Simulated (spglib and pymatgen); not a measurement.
**DyMnO3: a form to analyse**

The cell below is in an arbitrary setting: basis, origin, orientation and order of atoms are not standard.

```cif
data_Dy6Mn6O18
_chemical_formula_sum 'Dy6 Mn6 O18'
_space_group_name_H-M_alt 'P 1'
_space_group_IT_number 1
_cell_length_a 12.97161
_cell_length_b 15.60658
_cell_length_c 6.13607
_cell_angle_alpha 53.860
_cell_angle_beta 61.768
_cell_angle_gamma 22.459
loop_
_space_group_symop_operation_xyz
  'x, y, z'
loop_
_atom_site_label
_atom_site_type_symbol
_atom_site_fract_x
_atom_site_fract_y
_atom_site_fract_z
_atom_site_occupancy
Dy1 Dy 0.51274 0.97818 0.76276 1
Dy2 Dy 0.01274 0.97818 0.26276 1
Dy3 Dy 0.17941 0.31151 0.09609 1
Dy4 Dy 0.89103 0.64485 0.38446 1
Dy5 Dy 0.67941 0.31151 0.59609 1
Dy6 Dy 0.39103 0.64485 0.88446 1
Mn1 Mn 0.11518 0.64485 0.82672 1
Mn2 Mn 0.28159 0.97844 0.32672 1
Mn3 Mn 0.94877 0.31126 0.66031 1
Mn4 Mn 0.44877 0.31126 0.49390 1
Mn5 Mn 0.61518 0.64485 0.99390 1
Mn6 Mn 0.78159 0.97844 0.16031 1
O1 O 0.95200 0.64485 0.96392 1
O2 O 0.96728 0.31151 0.30822 1
O3 O 0.58493 0.33849 0.30328 1
O4 O 0.27857 0.64485 0.69056 1
O5 O 0.09290 0.64485 0.18259 1
O6 O 0.08493 0.33849 0.49692 1
O7 O 0.59290 0.64485 0.68259 1
O8 O 0.80061 0.97818 0.47489 1
O9 O 0.77857 0.64485 0.80328 1
O10 O 0.59243 0.00442 0.32349 1
O11 O 0.31157 0.28528 0.68306 1
O12 O 0.97221 0.95121 0.99692 1
O13 O 0.47221 0.95121 0.19056 1
O14 O 0.45200 0.64485 0.18306 1
O15 O 0.46728 0.31151 0.80822 1
O16 O 0.30061 0.97818 0.97489 1
O17 O 0.09243 0.00442 0.46392 1
O18 O 0.81157 0.28528 0.82349 1
```

Task: Reduce this cell to its standard setting and name the space group.

Result: Hexagonal, point group 6mm, Pearson symbol hP30; the primitive cell holds 30 atoms. Sites, in one of the equivalent choices of origin:

Space group P6₃cm (No. 185); a = b = 6.1361 Å, c = 11.4285 Å, α = β = 90.00°, γ = 120.00°

```tsv
atom	site	symmetry	x	y	z
Dy	2a	3.m	0.0000	0.0000	0.2837
Dy	4b	3..	0.3333	0.6667	0.2388
Mn	6c	..m	0.3336	0.3336	0.5079
O	6c	..m	0.3064	0.3064	0.6713
O	6c	..m	0.3596	0.3596	0.3447
O	2a	3.m	0.0000	0.0000	0.4856
O	4b	3..	0.3333	0.6667	0.0267
```

The structure is the DFT-relaxed one (GGA, GGA+U or r2SCAN) of Materials Project entry mp-542479. (spglib and pymatgen; tolerance 0.01 Å.)
